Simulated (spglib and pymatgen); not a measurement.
**CaAsPt structure problem**

CaAsPt: tetragonal, a = 4.1909 Å, b = 4.1909 Å, c = 44.0388 Å, α = 90.00°, β = 90.00°, γ = 90.00°.

**Question.** Compute d for (3 0 -1) and (023) and their interplanar angle.

**Answer.** d(3 0 -1) = 1.396 Å, d(023) = 2.074 Å, angle between normals 90.3°; both lie in the zone [2 -9 6].

**Question.** Compute d for (2 1 -1) and (2 -1 0) and their interplanar angle.

**Answer.** d(2 1 -1) = 1.873 Å, d(2 -1 0) = 1.874 Å, angle between normals 53.2°; both lie in the zone [-1 -2 -4].

**Question.** Give the spacings of the planes (-2 1 2) and (0 3 -1) and the angle between them.

**Answer.** d(-2 1 2) = 1.867 Å, d(0 3 -1) = 1.396 Å, angle between normals 63.7°; both lie in the zone [-7 -2 -6].

Coordinates from mp-28340 of the Materials Project (computed, not measured). Worked out with spglib and pymatgen to 0.01 Å.
